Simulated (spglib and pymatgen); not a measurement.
Space group I4/mmm (No. 139); a = 5.0041 Å, b = 5.0041 Å, c = 45.7625 Å, α = 90.00°, β = 90.00°, γ = 90.00°

```tsv
atom	site	symmetry	x	y	z
Ba	4e	4mm	0.0000	0.0000	0.2890
Ba	4e	4mm	0.0000	0.0000	0.3925
Ba	2b	4/mmm	0.0000	0.0000	0.5000
Hf	4e	4mm	0.0000	0.0000	0.1662
Hf	4e	4mm	0.0000	0.0000	0.0553
S	4e	4mm	0.0000	0.0000	0.1098
S	8g	2mm.	0.0000	0.5000	0.1634
S	8g	2mm.	0.0000	0.5000	0.0548
S	4e	4mm	0.0000	0.0000	0.2205
S	2a	4/mmm	0.0000	0.0000	0.0000
```

### Question
Which lines does a powder of this crystal give with neutron radiation (λ = 1.5401 Å)?

### Answer
Simulated powder pattern, neutron, λ = 1.5401 Å (kinematic, ideal powder, no thermal factors, coherent scattering alone; the 30 strongest lines at most, above 1 %, up to 2θ = 90°):

```tsv
2θ (°)	d (Å)	I/Imax (%)	hkl
3.86	22.881	10	(002)
15.47	5.720	13	(008)
17.81	4.974	20	(101)
24.94	3.567	72	(109)
25.14	3.538	51	(110)
31.94	2.799	21	(1 1 10)
35.26	2.542	42	(0 0 18)
35.85	2.502	100	(200)
37.91	2.371	15	(1 0 17)
43.80	2.065	26	(1 1 18)
44.17	2.048	50	(219)
51.17	1.783	88	(2 0 18)
51.60	1.769	53	(220)
53.16	1.721	17	(2 1 17)
58.14	1.585	16	(309)
58.24	1.582	23	(310)
61.98	1.496	13	(3 1 10)
62.53	1.484	9.3	(1 1 28)
64.05	1.452	62	(2 2 18)
69.49	1.351	11	(2 1 27)
69.95	1.343	25	(3 1 18)
70.22	1.339	24	(329)
73.33	1.290	9.1	(2 1 29)
75.98	1.251	30	(400)
77.25	1.234	9.8	(3 2 17)
81.43	1.181	20	(419)
85.27	1.137	13	(3 1 28)
85.61	1.133	28	(2 0 36)
86.63	1.122	43	(4 0 18)
86.97	1.119	52	(420)
```

The structure is the DFT-relaxed one (GGA, GGA+U or r2SCAN) of Materials Project entry mp-557032. Analysis: spglib and pymatgen, 0.01 Å.
